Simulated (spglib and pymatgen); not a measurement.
```cif
data_Ba4Cu4O24Se8
_chemical_formula_sum 'Ba4 Cu4 Se8 O24'
_space_group_name_H-M_alt 'P21/c'
_space_group_IT_number 14
_space_group_name_Hall '-P 2ybc'
_cell_length_a 5.28402
_cell_length_b 13.25863
_cell_length_c 8.90802
_cell_angle_alpha 90.000
_cell_angle_beta 90.140
_cell_angle_gamma 90.000
loop_
_space_group_symop_operation_xyz
  'x, y, z'
  '-x, -y, -z'
  '-x, y+1/2, -z+1/2'
  'x, -y+1/2, z+1/2'
loop_
_atom_site_label
_atom_site_type_symbol
_atom_site_symmetry_multiplicity
_atom_site_Wyckoff_symbol
_atom_site_fract_x
_atom_site_fract_y
_atom_site_fract_z
_atom_site_occupancy
Ba1 Ba 4 e 0.26940 0.20080 0.19060 1
Cu1 Cu 4 e 0.27380 0.86680 0.09980 1
Se1 Se 4 e 0.18960 0.49110 0.28970 1
Se2 Se 4 e 0.76530 0.36270 0.03530 1
O1 O 4 e 0.28650 0.38500 0.37670 1
O2 O 4 e 0.78310 0.30480 0.20870 1
O3 O 4 e 0.13050 0.99470 0.17070 1
O4 O 4 e 0.06010 0.15900 0.47250 1
O5 O 4 e 0.70640 0.09350 0.10880 1
O6 O 4 e 0.41350 0.72940 0.05010 1
```

Problem. Do the factor-group analysis of the Γ-point phonons.

Solution. Point group 2/m, 40 atoms in the primitive cell, 120 modes. Γ = 30Ag + 30Bg + 30Au + 30Bu. Acoustic: Au + 2Bu. IR active: 29Au + 28Bu. Raman active: 30Ag + 30Bg. Silent: none. (Labels as in phonopy's character tables, standard setting.)

Coordinates from mp-555570 of the Materials Project (computed, not measured). Analysis: spglib and pymatgen, 0.01 Å.
